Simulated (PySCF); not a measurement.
Gas-phase reaction: CH₂Cl + C₃H₄ (allene) = CCl + 3 CH₂

Computed with PySCF and rigid-rotor harmonic-oscillator thermochemistry at 1 bar. † marks an energy on the PBE0/def2-TZVP geometry and frequencies; other levels use their own. CCSD(T) freezes the core. 6-31G* has spherical d functions here. Open shells (unrestricted): CH₂Cl (multiplicity 2), CCl (multiplicity 2, electronic degeneracy 4), CH₂ (multiplicity 3); the rest are closed-shell singlets. Spin-orbit splitting is ignored; it lowers the true energy and changes the entropy of CCl. B3LYP is the form with VWN-RPA correlation. CH₂Cl: computed as isolated molecules; such fragments, hydroxides, amides, oligomers or adducts are transient or little studied in the gas. CCSD(T) isn't extrapolated to the basis-set limit; its ΔH°(298 K) is 1239.4 kJ in def2-SVP and 1263.5 kJ in def2-TZVPP. The harmonic model lacks anharmonicity and excited electronic states, which grow with temperature; levels with a mode under 35 cm⁻¹ are left out. Warning, point group unlike the PBE0 one: CH₂Cl (B3LYP/6-31G*, HF/6-31G*).

```json
[
 {"level": "B3LYP/6-31G*", "ΔE electronic, kJ": "1353", "ΔH°(298 K), kJ": "1305", "ΔS°(298 K), J/K": "314", "ΔG°(2000 K), kJ": "666"},
 {"level": "CCSD(T)/def2-TZVPP†", "ΔE electronic, kJ": "1312", "ΔH°(298 K), kJ": "1264", "ΔS°(298 K), J/K": "322", "ΔG°(2000 K), kJ": "609"},
 {"level": "HF/6-31G*", "ΔE electronic, kJ": "925", "ΔH°(298 K), kJ": "871", "ΔS°(298 K), J/K": "324", "ΔG°(2000 K), kJ": "204"},
 {"level": "r2SCAN/def2-TZVP†", "ΔE electronic, kJ": "1296", "ΔH°(298 K), kJ": "1248", "ΔS°(298 K), J/K": "322", "ΔG°(2000 K), kJ": "594"},
 {"level": "ωB97M-V/def2-TZVP†", "ΔE electronic, kJ": "1360", "ΔH°(298 K), kJ": "1311", "ΔS°(298 K), J/K": "322", "ΔG°(2000 K), kJ": "657"}
]
```
ΔH° is lowest at HF/6-31G* and highest at ωB97M-V/def2-TZVP†. No reference value is set beside these.
